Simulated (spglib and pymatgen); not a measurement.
Space group Ibam (No. 72); a = 9.8241 Å, b = 12.4114 Å, c = 5.7512 Å, α = β = γ = 90.00°

```json
[
 {"atom": "Y", "site": "8j", "symmetry": "..m", "x": "0.2690", "y": "0.1390", "z": "0.0000"},
 {"atom": "Ge", "site": "8g", "symmetry": ".2.", "x": "0.0000", "y": "0.2080", "z": "0.2500"},
 {"atom": "Ge", "site": "8j", "symmetry": "..m", "x": "0.3259", "y": "0.4112", "z": "0.0000"},
 {"atom": "Ge", "site": "4b", "symmetry": "222", "x": "0.0000", "y": "0.5000", "z": "0.2500"},
 {"atom": "Ru", "site": "8j", "symmetry": "..m", "x": "0.0927", "y": "0.3531", "z": "0.0000"},
 {"atom": "Ru", "site": "4a", "symmetry": "222", "x": "0.0000", "y": "0.0000", "z": "0.2500"}
]
```

Task: Decompose the zone-centre vibrations into irreducible representations and say which are IR or Raman active.

Result: Point group mmm, 20 atoms in the primitive cell, 60 modes. Γ = 7Ag + 10B1g + 6B2g + 7B3g + 4Au + 7B1u + 9B2u + 10B3u. Acoustic: B1u + B2u + B3u. IR active: 6B1u + 8B2u + 9B3u. Raman active: 7Ag + 10B1g + 6B2g + 7B3g. Silent: 4Au. (Labels as in phonopy's character tables, standard setting.)

Coordinates from mp-620812 of the Materials Project (computed, not measured). Analysis: spglib and pymatgen, 0.01 Å.
